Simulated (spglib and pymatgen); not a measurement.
Rb7NbAs4 in Pmn2₁

Space group Pmn2₁ (No. 31); a = 10.6782 Å, b = 9.5432 Å, c = 8.6689 Å, α = β = γ = 90.00°

```csv
atom,site,symmetry,x,y,z
Rb,2a,m..,0.0000,0.0356,0.8752
Rb,4b,1,0.2141,0.1655,0.2064
Rb,2a,m..,0.0000,0.8972,0.3941
Rb,4b,1,0.2098,0.5305,0.3748
Rb,2a,m..,0.0000,0.3403,0.6638
Nb,2a,m..,0.5000,0.3256,0.4989
As,2a,m..,0.5000,0.3156,0.2106
As,2a,m..,0.0000,0.4190,0.0738
As,4b,1,0.1959,0.8026,0.0911
```

Question: Expand the sites to the full conventional cell.

Answer: 24 atoms, in fractional coordinates:

```csv
atom,x,y,z
Rb,0.0000,0.0356,0.8752
Rb,0.5000,0.9644,0.3752
Rb,0.2141,0.1655,0.2064
Rb,0.2859,0.8345,0.7064
Rb,0.7141,0.8345,0.7064
Rb,0.7859,0.1655,0.2064
Rb,0.0000,0.8972,0.3941
Rb,0.5000,0.1028,0.8941
Rb,0.2098,0.5305,0.3748
Rb,0.2902,0.4695,0.8748
Rb,0.7098,0.4695,0.8748
Rb,0.7902,0.5305,0.3748
Rb,0.0000,0.3403,0.6638
Rb,0.5000,0.6597,0.1638
Nb,0.0000,0.6744,0.9989
Nb,0.5000,0.3256,0.4989
As,0.0000,0.6844,0.7106
As,0.5000,0.3156,0.2106
As,0.0000,0.4190,0.0738
As,0.5000,0.5810,0.5738
As,0.1959,0.8026,0.0911
As,0.3041,0.1974,0.5911
As,0.6959,0.1974,0.5911
As,0.8041,0.8026,0.0911
```

Coordinates from mp-18440 of the Materials Project (computed, not measured). Worked out with spglib and pymatgen to 0.01 Å.
